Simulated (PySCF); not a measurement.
Gas-phase reaction: 2 NbCl₅ + O₂ = 2 NbOCl₃ + 4 Cl

Method: PySCF energies plus ideal-gas RRHO corrections (1 bar). † marks an energy on the PBE0/def2-TZVP geometry and frequencies. Open shells (unrestricted): O₂ (multiplicity 3), Cl (multiplicity 2); the rest are closed-shell singlets. Spin-orbit splitting is ignored; it lowers the true energy and changes the entropy of Cl. Nb: scalar-relativistic def2 core potential, no spin-orbit coupling.

BLYP/def2-TZVP† gives ΔH°(298 K) = 387 kJ.

Problem. What do PBE0/def2-SVP†, M06-2X/def2-TZVP†, ωB97M-V/def2-TZVP† give?

Solution. PBE0/def2-SVP†: 470 kJ; M06-2X/def2-TZVP†: 416 kJ; ωB97M-V/def2-TZVP†: 425 kJ. For scale, ΔH°(298 K) is 387 kJ at this level, 425 kJ at ωB97M-V/def2-TZVP†, and runs from 121 to 685 kJ over the 17 levels computed.
